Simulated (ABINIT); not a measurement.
Input and output of a self-consistent single point for WSi₂ (I4mm, 3 atoms in the cell) (ABINIT).

Level of theory: PBE, norm-conserving pseudopotentials (PseudoDojo nc-sr-05 PBE standard) (plane waves; ABINIT).

```yaml
crystal:
  lattice:
    - [-1.60018, 1.60018, 3.90326]
    - [1.60018, -1.60018, 3.90326]
    - [1.60018, 1.60018, -3.90326]
  atoms:
    - { symbol: Si, position: [0.67141, 0.67141, 0.00000] }
    - { symbol: Si, position: [0.33500, 0.33500, 0.00000] }
    - { symbol: W, position: [0.00000, 0.00000, 0.00000] }
```

Reference input (self-consistent single point, DFT, PBE, plane waves, norm-conserving pseudopotentials (PseudoDojo nc-sr-05 PBE standard)): pseudos = [Si.upf, W.upf]; ecut = 1007 eV; occopt = 7; tsmear = 0.1 eV; ngkpt = 7 7 7; nshiftk = 1; shiftk = 0 0 0; potentials = PseudoDojo nc-sr-05 PBE standard; nband = 16; kptopt = 1; nstep = 100; toldfe = 1e-09 Ha. This run's input differs from it in these lines:

```diff
@@ -21,5 +21,5 @@
 kptopt 1
-ngkpt 7 7 7
+ngkpt 11 11 11
 nshiftk 1
-shiftk 0 0 0
+shiftk 0.5 0.5 0.5
 nstep 100
```

Log, with long lists cut:

```
--- !BeginCycle
solver: {iscf: 7, nstep: 100, nline: 4, wfoptalg: 0, }
tolerances: {toldfe: 1.00E-09, }
...

     iter   Etot(hartree)      deltaE(h)  residm     vres2
 ETOT  1  -84.312837217775    -8.431E+01 1.034E-01 3.587E+01
 ETOT  2  -84.345391701302    -3.255E-02 7.128E-02 7.631E+01
 ETOT  3  -84.351489315422    -6.098E-03 3.284E-02 1.383E-01
 ETOT  4  -84.351500555060    -1.124E-05 8.495E-03 8.940E-03
 ETOT  5  -84.351501150678    -5.956E-07 6.476E-03 9.374E-04
 ETOT  6  -84.351501222068    -7.139E-08 6.884E-03 7.311E-06
 ETOT  7  -84.351501222578    -5.102E-10 1.689E-03 3.323E-07
 ETOT  8  -84.351501222609    -3.105E-11 2.118E-03 2.720E-09
 At SCF step    8, etot is converged :
  for the second time, diff in etot=  3.105E-11 < toldfe=  1.000E-09

 Cartesian components of stress tensor (hartree/bohr^3)
  sigma(1 1)= -1.84690942E-04  sigma(3 2)=  0.00000000E+00
  sigma(2 2)= -1.84690942E-04  sigma(3 1)=  0.00000000E+00
  sigma(3 3)= -2.11279213E-04  sigma(2 1)=  0.00000000E+00

 ----iterations are completed or convergence reached----

 reduced coordinates (array xred) for    3 atoms
       0.671405000000      0.671405000000      0.000000000000
       0.335000000000      0.335000000000      0.000000000000
       0.000000000000      0.000000000000      0.000000000000
 cartesian forces (eV/Angstrom) at end:
    1     -0.00000000000000    -0.00000000000000    -0.55704042750184
    2      0.00000000000000     0.00000000000000     0.15672252973979
   [... lines left out ...]
 Fermi (or HOMO) energy (hartree) =   0.51159   Average Vxc (hartree)=  -0.46431
   [... lines left out ...]
total_energy        : -8.43515012226090E+01
total_energy_eV     : -2.29532107893567E+03
band_energy         : -5.30070096716725E+00
...

-Cartesian components of stress tensor (GPa)         [Pressure=  5.6945E+00 GPa]
- sigma(1 1)= -5.43379421E+00  sigma(3 2)=  0.00000000E+00
- sigma(2 2)= -5.43379421E+00  sigma(3 1)=  0.00000000E+00
- sigma(3 3)= -6.21604800E+00  sigma(2 1)=  0.00000000E+00

 Calculation completed.
```

The run converged in 8 iterations. Against the reference run the free energy is nearly the same (within 1 meV/atom), the pressure stays near 5.69 GPa while the zz stress (positive for compression) goes from 5.75 to 6.22 GPa and the largest force goes from 0.618 to 0.557 eV/Å.

The starting cell has typed, rounded lattice constants, without a prior relaxation at this level. Its lattice was rescaled by up to half a per cent. One atom was moved a little off its site on purpose. Spin polarisation is off.

Cost on one core of a shared machine: roughly 6 min.
